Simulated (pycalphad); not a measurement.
## Phase fractions of Al-4.384Zn-28.52Sn (wt.%)

All values are pycalphad results on the COST 507 light-alloy database (1999) (1 atm), not direct measurements. The database dates from 1999; later assessments differ in places, in temperatures and in the compounds included. Phase fractions are per mole of atoms.

```csv
T (K),LIQUID,FCC_A1,BCT_A5,HCP_ZN
900,1.000,-,-,-
860,0.451,0.549,-,-
820,0.175,0.825,-,-
780,0.135,0.865,-,-
740,0.118,0.882,-,-
700,0.109,0.891,-,-
660,0.103,0.897,-,-
620,0.099,0.901,-,-
580,0.096,0.904,-,-
540,0.094,0.906,-,-
500,0.093,0.907,-,-
460,-,0.913,0.087,-
420,-,0.913,0.087,-
380,-,0.908,0.086,0.006
```

FCC_A1 is fcc; HCP_ZN is hcp (Zn); BCT_A5 is bct (Sn).
